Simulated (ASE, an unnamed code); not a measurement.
Ge, cell Ge64, first heated far above this temperature, then brought to it [in the CHGNet run: it was liquid; mean temperature 1273 K (target 1310 K); density 4.97 g/cm³, volume +7 % from the start crystal's], 1310 K. 6 frames were taken from MD with the machine-learned potential CHGNet 0.3.0 in ASE and computed both with PBE in the unnamed code and with the machine-learned potential CHGNet 0.3.0.

```
Quantity                                          Result
-----------------  -------------------------------------
plane-wave cutoff                                 370 eV
k-points                      one point, (1/4, 1/4, 1/4)
Fermi-Dirac width                               0.113 eV
spin               not polarised; no spin-orbit coupling
```

The cell was prepared with CHGNet: melt: 800 steps of 3.0 fs, 2059 K, NVT (Langevin); cool: 300 steps of 3.0 fs, 2059 to 1393 K, NVT (Langevin); cool: 400 steps of 3.0 fs, 1393 to 1310 K, Langevin with a Berendsen-type barostat every 10 steps; settle: 800 steps of 3.0 fs, 1310 K, Langevin with a Berendsen-type barostat every 10 steps; hold: 300 steps, 1310 K, NVT (Langevin) at the mean cell. On the run's last frame a denser k-mesh moved the forces by 0.083 eV/Å rms, the static pressure by -0.01 GPa and the free energy by -1 meV/atom, which is about how far such values are converged.

### Question
Is the potential accurate for this state? Give its errors.

### Answer

```
Item                                            Value
--------------------------------------  -------------
rms force component in DFT                  0.74 eV/Å
rms force difference, CHGNet less DFT      0.331 eV/Å
relative force difference                        45 %
slope of CHGNet against DFT forces               0.62
rms difference of relative energies     10.2 meV/atom
spread of DFT energies over the frames  15.2 meV/atom
static pressure, CHGNet less DFT            -1.24 GPa
```
Forces are off by 45 % of their rms size. The potential was trained on another code's PBE and PBE+U relaxation paths of database crystals (MPtrj), so part of the difference is that of settings: a denser k-mesh moves the DFT forces of one frame by 0.083 eV/Å rms and its pressure by -0.01 GPa.
